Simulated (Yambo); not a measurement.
BSE-type run in Yambo on PbS (space group R3m, No. 160), at zero momentum.

Quantum ESPRESSO step (PBE, PseudoDojo standard norm-conserving files, scalar-relativistic):
```
&CONTROL
  calculation = 'nscf'
  pseudo_dir = './pseudo'
  outdir = './out'
/
&SYSTEM
  ibrav = 0
  nat = 2
  ntyp = 2
  ecutwfc = 62.5
  ecutrho = 250.0
  occupations = 'fixed'
  force_symmorphic = .true.
  nbnd = 33
/
&ELECTRONS
  conv_thr = 2e-09
  diago_full_acc = .true.
  diago_thr_init = 1e-08
/
ATOMIC_SPECIES
S 32.0600 S.upf
Pb 207.2000 Pb.upf
CELL_PARAMETERS angstrom
  2.085258567374   1.203924594858   3.407245297000
 -2.085258567075   1.203924595377   3.407245297000
 -0.000000000300  -2.407849190234   3.407245297000
ATOMIC_POSITIONS crystal
S   0.524858424100   0.524858424100   0.524858424100
Pb   0.019534575900   0.019534575900   0.019534575900
K_POINTS automatic
6 6 6 0 0 0
```

Yambo input:
```
rim_cut
optics
bse
bss
dipoles
RandQpts= 1000000
RandGvec= 1 Ry
FFTGvecs= 40 Ry
BSKmod= "HARTREE"
BSEmod= "resonant"
BSSmod= "hs"
BSENGexx= 15 Ry
% KfnQP_E
 0.278 | 1.0 | 1.0 |
%
% BSEQptR
 1 | 1 |
%
% BSEBands
 8 | 15 |
%
% BEnRange
 0.0 | 9.6 | eV
%
% BDmRange
 0.15 | 0.15 | eV
%
BEnSteps= 192
% BLongDir
 1.0 | 0.0 | 0.0 |
%
BSHayTrs= -0.02
BSSNEig= 24
WRbsWF
```

From the report:

The dimension is k points × valence × conduction bands = 216 × 3 × 5 = 3240.
```
  [SLEPC] Approach                          : Krylov-Schur
  [SLEPC] Number of requested eigenvalues   :  24
  [SLEPC] Number of eigenvalues        [NEV]:  24
   [K] Dimension                                    :   3240
   [K] Bands                                        :   8  15
   [K] Exchange res                                 : yes
   [K] Correlation res                              : no
   [K] W interaction is bare                        : no
   [K] RL vectors exchange                          :   333
```

Bands and orbitals come from the standard potentials; the scissor and the G0W0 gaps come from a run at the same geometry on the stringent ones, which hold whole semicore shells in the valence.

Spin-orbit coupling is not included.

Geometry relaxed with PBEsol.

This is not the ordinary phase of the substance; no match was found in the copy of COD used, and its stability was not checked.
